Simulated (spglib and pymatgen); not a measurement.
Film: PbSe2, I4/mcm (No. 140), a = b = 6.4773 Å, c = 7.8044 Å, α = β = γ = 90.00°.

Substrate: Pt, Fm-3m (No. 225), a = b = c = 3.9432 Å, α = β = γ = 90.00°; face (110).

Question: Find a small coincidence cell for low-index faces of PbSe2 on Pt (110), and its misfit.

Answer: This is not unique; one that fits is lattice matching after Zur and McGill, cells up to 250 Å², about 3 % in length and 1 % in angle, strain as put on the film; geometry alone, chemistry at the interface ignored.

```tsv
film face	film meshes	substrate meshes	area (Å²)	side 1 (Å)	side 2 (Å)	angle (°)	strain 1 (%)	strain 2 (%)
(001)	none	–	–	–	–	–	–	–
(100)	3	14	153.9	7.89	19.52	90.0	+1.0	+0.4
(110)	3	10	109.9	7.89	14.49	74.2	+1.0	+1.4
(101)	none	–	–	–	–	–	–	–
```

Pt: Coordinates from mp-126 of the Materials Project (computed, not measured).

The structure is the DFT-relaxed one (GGA, GGA+U or r2SCAN) of Materials Project entry mp-982261. By spglib and pymatgen, symprec 0.01 Å.
